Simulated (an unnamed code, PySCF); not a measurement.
Ways to break one bond of [CH3][Ge]([CH3])([CH3])[I]:

A. [CH3][Ge]([CH3])([CH3])[I] [iodo(trimethyl)germane] -> [CH3] (CH3) + [CH3][Ge]([CH3])[I]
B. [CH3][Ge]([CH3])([CH3])[I] [iodo(trimethyl)germane] -> [CH2][Ge]([CH3])([CH3])[I] + H atom

Quantity: bond dissociation energy (enthalpy at 298 K, with B3LYP-D3(BJ) rigid-rotor harmonic-oscillator terms), kJ/mol. Each molecule is optimised on its own at B3LYP-D3(BJ)/def2-TZVP (unnamed code), one conformer each, not searched for the lowest. Frequencies are from the unnamed code or PySCF. Cores are frozen in the correlated levels unless marked. UHF or UKS for open shells. Spin-orbit coupling is left out. The frozen core is the preceding noble-gas configuration, with the filled d and f shells of earlier blocks. In def2 rows, elements after Kr have scalar-relativistic effective core potentials. CBS marks a two-point X^-3 extrapolation of the correlation energy; Hartree-Fock from the larger set.

**Question.** Rank them by bond dissociation energy at CCSD(T)/CBS(def2-TZVPP,def2-QZVPP) (unnamed code), lowest first.

**Answer.** A (334.7 kJ/mol), B (428.8 kJ/mol)
